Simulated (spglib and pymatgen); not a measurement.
## Tl$_{2}$Te$_{3}$: a form to analyse

Tl2Te3: monoclinic, a = 12.0968 Å, b = 6.8171 Å, c = 10.4572 Å, α = 90.00°, β = 122.33°, γ = 90.00°.

Task: Give the spacings of the planes (3 0 -1) and (-1 1 0) and the angle between them.

Result: d(3 0 -1) = 3.971 Å, d(-1 1 0) = 5.671 Å, angle between normals 120.9°; both lie in the zone [113].

Task: Give the spacings of the planes (230) and (-1 3 2) and the angle between them.

Result: d(230) = 2.076 Å, d(-1 3 2) = 2.082 Å, angle between normals 31.1°; both lie in the zone [6 -4 9].

Task: Compute d for (3 0 -2) and (1 -1 2) and their interplanar angle.

Result: d(3 0 -2) = 3.883 Å, d(1 -1 2) = 3.071 Å, angle between normals 89.2°; both lie in the zone [-2 -8 -3].

Structure: Materials Project mp-680731, relaxed with DFT. (spglib and pymatgen; tolerance 0.01 Å.)
